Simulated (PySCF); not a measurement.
Gas-phase reaction: 2 SiCl₃F + SiF₄ = 6 Cl + 3 SiF₂

Method: PySCF energies plus ideal-gas RRHO corrections (1 bar). † marks an energy on the PBE0/def2-TZVP geometry and frequencies. CCSD(T) freezes the core. Open shells (unrestricted): Cl (multiplicity 2, electronic degeneracy 6); the rest are closed-shell singlets. Spin-orbit splitting is ignored; it lowers the true energy and changes the entropy of Cl. CCSD(T) isn't extrapolated to the basis-set limit; its ΔH°(298 K) is 2005.8 kJ in def2-SVP and 2172.7 kJ in def2-TZVPP. The harmonic model lacks anharmonicity and excited electronic states, which grow with temperature; levels with a mode under 35 cm⁻¹ are left out.

```tsv
level	ΔE electronic, kJ	ΔH°(298 K), kJ	ΔS°(298 K), J/K	ΔG°(2000 K), kJ
CCSD(T)/def2-SVP†	2029	2006	833	359
M06-2X/def2-TZVP†	2282	2259	833	612
PBE/def2-TZVP†	2239	2216	833	569
PBE0/def2-SVP†	2217	2194	833	547
ωB97M-V/def2-TZVP†	2258	2235	833	588
```
ΔH° is lowest at CCSD(T)/def2-SVP† and highest at M06-2X/def2-TZVP†. No reference value is set beside these.
